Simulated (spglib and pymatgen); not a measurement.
Space group Pnma (No. 62); a = 12.0268 Å, b = 8.5540 Å, c = 7.7587 Å, α = β = γ = 90.00°

```
atom  site  symmetry       x       y       z
----  ----  --------  ------  ------  ------
La      8d         1  0.1720  0.0000  0.0576
Hf      4c       .m.  0.0087  0.2500  0.5729
Se      8d         1  0.4269  0.0350  0.1762
Se      4c       .m.  0.1900  0.2500  0.3605
Se      4c       .m.  0.0058  0.2500  0.9414
Se      4c       .m.  0.2070  0.7500  0.3417
```

**Question.** Treat the ions as point charges La +3, Hf +4, Se -2: what are the Madelung potentials and the lattice sum per formula unit?

**Answer.** Ewald energy -222.06 eV per La2HfSe5 (-21426 kJ/mol). Potentials: La (8d) -23.75 V, Hf (4c) -32.86 V, Se (8d) 16.69 V, Se (4c at 0.190, 0.250, 0.360) 16.98 V, Se (4c at 0.006, 0.250, 0.941) 16.40 V, Se (4c at 0.207, 0.750, 0.342) 18.32 V (zero of potential: the cell average). This is the point-charge term alone, without repulsion, polarisation or covalency.

Coordinates from mp-1197516 of the Materials Project (computed, not measured). Worked out with spglib and pymatgen to 0.01 Å.
